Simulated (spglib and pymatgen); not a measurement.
Gd2MnNiO6: one structure

The cell below is in an arbitrary setting: basis, origin, orientation and order of atoms are not standard.

```yaml
crystal:
  lattice:
    - [5.43273, -0.98116, 1.21155]
    - [-7.94140, -3.07392, 6.75366]
    - [1.44451, -1.14923, -7.40807]
  atoms:
    - { symbol: Gd, position: [0.31453, 0.62197, 0.03538] }
    - { symbol: Gd, position: [0.44583, 0.12197, 0.03538] }
    - { symbol: Gd, position: [0.40867, 0.58481, 0.49398] }
    - { symbol: Gd, position: [0.27737, 0.08481, 0.49398] }
    - { symbol: Mn, position: [0.86160, 0.10339, 0.76468] }
    - { symbol: Mn, position: [0.86160, 0.60339, 0.76468] }
    - { symbol: Ni, position: [0.86160, 0.60339, 0.26468] }
    - { symbol: Ni, position: [0.86160, 0.10339, 0.26468] }
    - { symbol: O, position: [0.37863, 0.30941, 0.42144] }
    - { symbol: O, position: [0.71980, 0.99884, 0.90056] }
    - { symbol: O, position: [0.34457, 0.89737, 0.10792] }
    - { symbol: O, position: [0.96659, 0.39737, 0.10792] }
    - { symbol: O, position: [0.38914, 0.91831, 0.52149] }
    - { symbol: O, position: [0.00340, 0.20794, 0.62880] }
    - { symbol: O, position: [0.75930, 0.78847, 0.00787] }
    - { symbol: O, position: [0.75661, 0.80941, 0.42144] }
    - { symbol: O, position: [0.92890, 0.70794, 0.62880] }
    - { symbol: O, position: [0.79430, 0.49884, 0.90056] }
    - { symbol: O, position: [0.96390, 0.41831, 0.52149] }
    - { symbol: O, position: [0.33406, 0.28847, 0.00787] }
```

Q: Determine the space group and list the independent atoms.

A: Monoclinic, point group 2/m, Pearson symbol mP20; the primitive cell holds 20 atoms. Sites, in one of the equivalent choices of origin:

Space group P2₁/c (No. 14); a = 5.341 Å, b = 5.652 Å, c = 9.283 Å, α = γ = 90.00°, β = 124.68°

| atom | site | symmetry | x | y | z |
|---|---|---|---|---|---|
| Gd | 4e | 1 | 0.7293 | 0.0656 | 0.2479 |
| Mn | 2a | -1 | 0.0000 | 0.0000 | 0.0000 |
| Ni | 2d | -1 | 0.5000 | 0.0000 | 0.5000 |
| O | 4e | 1 | 0.1359 | 0.9627 | 0.2404 |
| O | 4e | 1 | 0.2432 | 0.2874 | 0.0581 |
| O | 4e | 1 | 0.3432 | 0.8110 | 0.0493 |

The structure is the DFT-relaxed one (GGA, GGA+U or r2SCAN) of Materials Project entry mp-1212655. By spglib and pymatgen, symprec 0.01 Å.
